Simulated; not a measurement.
The program is run on Y2HgS4 (I-4, 7 atoms in the cell), and the run fails. The aim is a self-consistent single point with DFT, PBE, plane waves, default PAW files.

Cell that was meant: a = 7.0426 Å, b = 7.0426 Å, c = 7.0426 Å, α = 129.24°, β = 129.24°, γ = 74.62°.

Part of the input:

Input for the program:
```yaml
    - { symbol: S, position_ang: [1.50916700, 4.46713432, 1.45641418] }
    - { symbol: S, position_ang: [1.56953368, 1.50916700, -1.45641418] }
    - { symbol: S, position_ang: [1.44880032, 1.50916700, 4.14517882] }
    - { symbol: S, position_ang: [1.50916700, 4.46713432, 1.45641418] }
basis:
  ecutwfc: 420.0
kpoints:
```

Output, abridged:

```
Error: atoms 4 (S) and 7 (S) coincide: fractional positions [0.8700000000000002, 0.38, 0.9900000000000002] and [0.8700000000000002, 0.38, 0.9900000000000002] are 0.00e0 Å apart, within the symmetry tolerance 1e-5 (fractional) on every axis — remove the duplicate or separate the sites (indices count the expanded atom list at the failing check: the typed cell's during the `space_group:` round-trip, otherwise the final one with `supercell:` and `defects:` applied)
```

Problem. From the messages shown, name the fault and mend the input.

Solution. The fault is one atom entered twice; here the program stops on it instead of giving results. To fix it, remove the duplicate atom. The program stopped before any SCF iteration.

The sound input it was made from differs as follows (other fixes are possible):
```diff
-    - { symbol: S, position_ang: [1.50916700, 4.46713432, 1.45641418] }
```

With that input, the run converged in 7 iterations: free energy E − TS (on the zero of these files) -25127.8217 eV; top of the valence band (on the code's own zero) 4.60 eV; gap on the k-point mesh 1.92 eV; pressure 2.84 GPa; largest force (vector length) 0.600 eV/Å (DFT, PBE, plane waves, default PAW files).

On the sound input: the starting cell was generated: these elements placed on a structure prototype, without a prior relaxation; it need not be a known phase or ordering of this composition. Its lattice was rescaled by a random factor within 2.5 % of one. Spin-orbit coupling is off. The program's pressure includes its estimate of the finite-basis (Pulay) stress.
